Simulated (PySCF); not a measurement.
Gas-phase reaction: 2 GeH₄ + 6 F → 2 GeHF₃ + 3 H₂

Method: PySCF energies (xtb for GFN2) plus ideal-gas RRHO corrections (1 bar). † marks an energy on the PBE0/def2-TZVP geometry and frequencies; other levels use their own. 6-31G* has spherical d functions here. Open shells (unrestricted): F (multiplicity 2, electronic degeneracy 6); the rest are closed-shell singlets. GFN2 has no spin-polarisation term. Spin-orbit splitting is ignored; it lowers the true energy and changes the entropy of F. B3LYP is the form with VWN-RPA correlation. Ge: all electrons, no relativistic terms. GeHF₃: computed as isolated molecules; such fragments, hydroxides, amides, oligomers or adducts are transient or little studied in the gas. The harmonic model lacks anharmonicity and excited electronic states, which grow with temperature; levels with a mode under 35 cm⁻¹ are left out.

| level | ΔE electronic, kJ | ΔH°(298 K), kJ | ΔS°(298 K), J/K | ΔG°(2000 K), kJ |
|---|---|---|---|---|
| B3LYP/6-31G* | -2350 | -2347 | -417 | -1524 |
| BLYP/def2-TZVP† | -2435 | -2434 | -417 | -1612 |
| GFN2-xTB | -2226 | -2246 | -386 | -1505 |
| HF/def2-TZVP† | -1639 | -1638 | -417 | -816 |
| PBE/def2-SVP | -2467 | -2466 | -413 | -1652 |
| PBE/def2-TZVP† | -2478 | -2477 | -417 | -1655 |
| PBE0/def2-QZVP† | -2344 | -2343 | -417 | -1521 |
| LDA/def2-TZVP† | -2842 | -2841 | -417 | -2019 |
| ωB97M-V/def2-TZVP† | -2399 | -2398 | -417 | -1576 |
ΔH° is lowest at LDA/def2-TZVP† and highest at HF/def2-TZVP†. No reference value is set beside these.
